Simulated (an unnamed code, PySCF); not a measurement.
Reaction (SMILES): [CH3][Ge]([CH3])([CH3])[F] [fluoro(trimethyl)germane] -> [CH2][Ge]([CH3])([CH3])[F] + H atom (the C-H bond at the site shown breaks; other sites are not compared here)
Each molecule is optimised on its own at B3LYP-D3(BJ)/def2-TZVP (unnamed code), one conformer each, not searched for the lowest. Frequencies are from the unnamed code or PySCF.
Geometry of the first species:
SMILES: [CH3][Ge]([F])([CH3])[CH3]
```xyz
14

C      1.6029    -0.9233    -0.6459
Ge    -0.0031    -0.0035    -0.0178
C     -1.6031    -1.1255    -0.0492
C     -0.2671     1.7487    -0.8424
F      0.2947     0.3310     1.6956
H      1.5091    -1.1718    -1.7041
H      1.7514    -1.8439    -0.0822
H      2.4759    -0.2851    -0.5124
H     -2.4408    -0.5952     0.4027
H     -1.4266    -2.0444     0.5093
H     -1.8653    -1.3846    -1.0761
H     -1.1165     2.2540    -0.3836
H     -0.4591     1.6407    -1.9110
H      0.6223     2.3636    -0.7072
```

Wanted: bond dissociation energy (0 K, with B3LYP-D3(BJ) harmonic zero-point energies), in kcal/mol. Valence correlation only, unless marked. Open shells are spin-unrestricted. Spin-orbit coupling is left out. Frozen are the shells of the preceding noble gas and the d and f shells that filled before the atom's block. Non-relativistic. Basis-set limits of correlation are two-point, X^-3; Hartree-Fock from the larger set.

| level | program | bond dissociation energy (kcal/mol) |
|---|---|---|
| SVWN5/def2-TZVPD | unnamed code | 111.3 |
| PBE-D3(BJ)/def2-TZVPD | unnamed code + dftd3 | 98.7 |
| PBE-D4/def2-TZVPD | unnamed code + dftd4 | 98.6 |
| BLYP/def2-TZVPD | unnamed code | 97.8 |
| r2SCAN-D3(BJ)/def2-TZVPD | unnamed code + dftd3 | 96.5 |
| B3LYP-D4/def2-TZVPD | unnamed code + dftd4 | 99.6 |

Question: Estimate the value at CCSD(T)/CBS(cc-pVTZ,cc-pVQZ) as computed with the unnamed code.

Answer: 101.4 kcal/mol, so B3LYP-D4/def2-TZVPD differs from it by -1.8 kcal/mol.
